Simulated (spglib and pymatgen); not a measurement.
Space group Pmmn, origin choice 1 (No. 59); a = 3.5729 Å, b = 11.3332 Å, c = 4.9577 Å, α = β = γ = 90.00°

```csv
atom,site,symmetry,x,y,z
Ca,2b,mm2,0.5000,0.0000,0.1498
V,4e,m..,0.0000,0.1535,0.6124
O,2a,mm2,0.0000,0.0000,0.4514
O,4e,m..,0.0000,0.3243,0.5332
O,4e,m..,0.5000,0.3738,0.0577
```

Q: Describe the stacking of atomic layers parallel to (100) and the surface mesh of an ideal cut.

A: Surface mesh 4.958 Å × 11.333 Å, angle 90.0°, area 56.19 Å². The stacking repeats (up to a lateral shift) every 3.573 Å. Layers (atoms within 0.1 Å grouped), per mesh:

```csv
layer,height (Å),atoms,gap to next (Å)
1,0.00,Ca O5 V2,1.79
2,1.79,Ca O5 V2,1.79
```

Structure: Materials Project mp-19305, relaxed with DFT. Worked out with spglib and pymatgen to 0.01 Å.
